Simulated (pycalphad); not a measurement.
Freezing of Li-Al alloys with rising Al

Computed with pycalphad from the COST 507 light-alloy database (1999), at 1 atm. The database dates from 1999; later assessments differ in places, in temperatures and in the compounds included. Phase fractions are per mole of atoms.

Scheil-Gulliver runs (no diffusion in the solid, steps of 4 K) beside full equilibrium.

```csv
alloy,liquidus (°C),"Scheil, half solid (°C)","Scheil, 80 % solid (°C)","Scheil, invariant end (°C)",liquid left at that end,equilibrium solidus (°C)
Li-16.58Al (at.%),(withheld),(withheld),at the invariant end,175,(withheld),(withheld)
Li-33.15Al (at.%),637,506,at the invariant end,175,0.22,334
Li-66.3Al (at.%),653,at the invariant end,at the invariant end,596,0.62,596
```

Problem. Some entries are withheld; supply them.

Solution. 
- Li-16.58Al (at.%), liquidus (°C): 450
- Li-16.58Al (at.%), Scheil, half solid (°C): at the invariant end
- Li-16.58Al (at.%), liquid left at that end: 0.55
- Li-16.58Al (at.%), equilibrium solidus (°C): 175
